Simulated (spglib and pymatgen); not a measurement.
```cif
data_Ho64Mg16Ni16
_chemical_formula_sum 'Ho64 Mg16 Ni16'
_space_group_name_H-M_alt 'F-43m'
_space_group_IT_number 216
_space_group_name_Hall 'F -4 2 3'
_cell_length_a 13.48753
_cell_length_b 13.48753
_cell_length_c 13.48753
_cell_angle_alpha 90.000
_cell_angle_beta 90.000
_cell_angle_gamma 90.000
loop_
_atom_site_label
_atom_site_type_symbol
_atom_site_symmetry_multiplicity
_atom_site_Wyckoff_symbol
_atom_site_fract_x
_atom_site_fract_y
_atom_site_fract_z
_atom_site_occupancy
Ho1 Ho 16 e 0.59603 0.59603 0.59603 1
Ho2 Ho 24 g 0.06229 0.25000 0.25000 1
Ho3 Ho 24 f 0.00000 0.00000 0.18592 1
Mg1 Mg 16 e 0.82892 0.82892 0.82892 1
Ni1 Ni 16 e 0.39182 0.39182 0.39182 1
```

Task: What layers does a cut along (001) meet, and what is the surface unit cell?

Result: Surface mesh 9.537 Å × 9.537 Å, angle 90.0°, area 90.96 Å². The stacking repeats (up to a lateral shift) every 6.744 Å. Layers (atoms within 0.1 Å grouped), per mesh:

```json
[
 {"layer": "1", "height (Å)": "0.00", "atoms": "Ho", "gap to next (Å)": "0.20"},
 {"layer": "2", "height (Å)": "0.20", "atoms": "Mg2", "gap to next (Å)": "0.85"},
 {"layer": "3", "height (Å)": "1.05", "atoms": "Ni2", "gap to next (Å)": "0.16"},
 {"layer": "4", "height (Å)": "1.21", "atoms": "Ho2", "gap to next (Å)": "0.46"},
 {"layer": "5", "height (Å)": "1.67", "atoms": "Ho", "gap to next (Å)": "0.84"},
 {"layer": "6", "height (Å)": "2.51", "atoms": "Ho4", "gap to next (Å)": "0.84"},
 {"layer": "7", "height (Å)": "3.35", "atoms": "Ho", "gap to next (Å)": "0.46"},
 {"layer": "8", "height (Å)": "3.80", "atoms": "Ho2", "gap to next (Å)": "0.16"},
 {"layer": "9", "height (Å)": "3.97", "atoms": "Ni2", "gap to next (Å)": "0.85"},
 {"layer": "10", "height (Å)": "4.82", "atoms": "Mg2", "gap to next (Å)": "0.20"},
 {"layer": "11", "height (Å)": "5.02", "atoms": "Ho", "gap to next (Å)": "0.86"},
 {"layer": "12", "height (Å)": "5.88", "atoms": "Ho4", "gap to next (Å)": "0.86"}
]
```

Structure: Materials Project mp-1212308, relaxed with DFT. By spglib and pymatgen, symprec 0.01 Å.
